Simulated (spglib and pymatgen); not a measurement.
# CaAgO2 in Cmmm

Space group Cmmm (No. 65); a = 6.725 Å, b = 9.550 Å, c = 3.303 Å, α = 90.00°, β = 90.00°, γ = 90.00°

| atom | site | symmetry | x | y | z |
|---|---|---|---|---|---|
| Ca | 4e | ..2/m | 0.2500 | 0.2500 | 0.0000 |
| Ag | 2c | mmm | 0.0000 | 0.5000 | 0.5000 |
| Ag | 2d | mmm | 0.5000 | 0.5000 | 0.5000 |
| O | 4j | m2m | 0.5000 | 0.2775 | 0.5000 |
| O | 4g | 2mm | 0.2925 | 0.0000 | 0.0000 |

Question: Expand the sites to the full conventional cell.

Answer: 16 atoms, in fractional coordinates:

```tsv
atom	x	y	z
Ca	0.2500	0.2500	0.0000
Ca	0.2500	0.7500	0.0000
Ca	0.7500	0.2500	0.0000
Ca	0.7500	0.7500	0.0000
Ag	0.0000	0.5000	0.5000
Ag	0.5000	0.0000	0.5000
Ag	0.0000	0.0000	0.5000
Ag	0.5000	0.5000	0.5000
O	0.0000	0.2225	0.5000
O	0.0000	0.7775	0.5000
O	0.5000	0.2775	0.5000
O	0.5000	0.7225	0.5000
O	0.2075	0.5000	0.0000
O	0.2925	0.0000	0.0000
O	0.7075	0.0000	0.0000
O	0.7925	0.5000	0.0000
```

Coordinates from mp-997005 of the Materials Project (computed, not measured). (spglib and pymatgen; tolerance 0.01 Å.)
